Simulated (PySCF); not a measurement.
Gas-phase reaction: 4 H3SiCCH + 2 CH3SH → 2 Si2H6 + CS2 + 3 C3H4 (allene)

Computed with PySCF and rigid-rotor harmonic-oscillator thermochemistry at 1 bar. † marks an energy on the PBE0/def2-TZVP geometry and frequencies; other levels use their own. MP2 freezes the core. 6-31G* has spherical d functions here. All species are closed-shell singlets. MP2 isn't extrapolated to the basis-set limit; its ΔH°(298 K) is -76.2 kJ in def2-SVP and -30.6 kJ in def2-TZVPP. The harmonic model lacks anharmonicity and excited electronic states, which grow with temperature; levels with a mode under 35 cm⁻¹ are left out. Internal rotation in CH3SH, Si2H6 is treated as a harmonic vibration of one conformer, which makes the entropy rough.

| level | ΔE electronic, kJ | ΔH°(298 K), kJ | ΔS°(298 K), J/K | ΔG°(1200 K), kJ |
|---|---|---|---|---|
| HF/6-31G* | -44 | -37 | -64 | 44 |
| HF/def2-TZVP† | -14 | -7 | -66 | 77 |
| M06-2X/def2-TZVP† | -89 | -81 | -66 | 3 |
| MP2/def2-SVP† | -84 | -76 | -66 | 8 |
| MP2/def2-TZVPP† | -38 | -31 | -66 | 53 |
| PBE/def2-SVP | -258 | -252 | -63 | -174 |
| PBE0/def2-SVP† | -216 | -209 | -66 | -125 |
| ωB97M-V/def2-TZVP† | -90 | -83 | -66 | 1 |
| ωB97X-V/def2-TZVP† | -99 | -92 | -66 | -8 |
ΔH° is lowest at PBE/def2-SVP and highest at HF/def2-TZVP†. No reference value is set beside these.
